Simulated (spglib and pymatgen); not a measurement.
Simulated powder pattern, Co Kα, λ = 1.79026 Å (kinematic, ideal powder, no thermal factors, no anomalous dispersion; the 14 strongest lines at most, above 1 %, up to 2θ = 90°):

```json
[
 {"2θ (°)": "14.20", "I/Imax (%)": "15"},
 {"2θ (°)": "19.92", "I/Imax (%)": "16"},
 {"2θ (°)": "21.16", "I/Imax (%)": "25"},
 {"2θ (°)": "29.37", "I/Imax (%)": "26"},
 {"2θ (°)": "34.86", "I/Imax (%)": "100"},
 {"2θ (°)": "35.11", "I/Imax (%)": "40"},
 {"2θ (°)": "41.47", "I/Imax (%)": "26"},
 {"2θ (°)": "46.21", "I/Imax (%)": "19"},
 {"2θ (°)": "50.31", "I/Imax (%)": "26"},
 {"2θ (°)": "55.26", "I/Imax (%)": "14"},
 {"2θ (°)": "62.50", "I/Imax (%)": "19"},
 {"2θ (°)": "62.66", "I/Imax (%)": "14"},
 {"2θ (°)": "67.02", "I/Imax (%)": "14"},
 {"2θ (°)": "73.60", "I/Imax (%)": "18"}
]
```

Q: To which candidate does the pattern belong?
A. Ba3ZnIrRuO9, P-3m1 (No. 164), a = b = 5.8542 Å, c = 14.3476 Å, α = β = 90.00°, γ = 120.00°
B. Ba3PrIrRuO9, P6₃mc (No. 186), a = b = 6.0328 Å, c = 15.0076 Å, α = β = 90.00°, γ = 120.00°
C. Ba3SmIrRuO9, P6₃mc (No. 186), a = b = 5.9501 Å, c = 14.7234 Å, α = β = 90.00°, γ = 120.00°
D. Ba3NaIrRuO9, P6₃mc (No. 186), a = b = 5.9772 Å, c = 14.4876 Å, α = β = 90.00°, γ = 120.00°

A: D, Ba3NaIrRuO9, P6₃mc (No. 186), a = b = 5.9772 Å, c = 14.4876 Å, α = β = 90.00°, γ = 120.00°

Other candidates: Ba3PrIrRuO9, DFT-relaxed, Materials Project mp-1228216; Ba3SmIrRuO9, DFT-relaxed, Materials Project mp-1228168; Ba3ZnIrRuO9, DFT-relaxed, Materials Project mp-1228233.

The structure is the DFT-relaxed one (GGA, GGA+U or r2SCAN) of Materials Project entry mp-1228273. By spglib and pymatgen, symprec 0.01 Å.
